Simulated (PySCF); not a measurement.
Gas-phase reaction: 2 BHCl2 = BCl3 + BH2Cl

Method: PySCF energies (xtb for GFN2) plus ideal-gas RRHO corrections (1 bar). † marks an energy on the PBE0/def2-TZVP geometry and frequencies; other levels use their own. MP2 and CCSD(T) freeze the core. All species are closed-shell singlets. BH2Cl: computed as isolated molecules; such fragments, hydroxides, amides, oligomers or adducts are transient or little studied in the gas. MP2 isn't extrapolated to the basis-set limit. CCSD(T) isn't extrapolated to the basis-set limit.

| level | ΔH°(298 K), kJ |
|---|---|
| CCSD(T)/def2-SVP† | [?] |
| CCSD(T)/def2-TZVPP† | 17 |
| GFN2-xTB | [?] |
| HF/def2-TZVP† | 18 |
| MP2/def2-TZVPP† | [?] |
| PBE0/def2-QZVP† | 18 |
| PBE0/def2-SVP† | 17 |
| r2SCAN/def2-TZVP† | 17 |
| LDA/def2-TZVP† | 19 |
| ωB97M-V/def2-TZVP† | [?] |
| ωB97X-V/def2-TZVP† | 16 |

**Question.** Some entries are withheld; supply them.

**Answer.** 
- CCSD(T)/def2-SVP†, ΔH°(298 K), kJ: 17
- GFN2-xTB, ΔH°(298 K), kJ: 27
- MP2/def2-TZVPP†, ΔH°(298 K), kJ: 15
- ωB97M-V/def2-TZVP†, ΔH°(298 K), kJ: 16
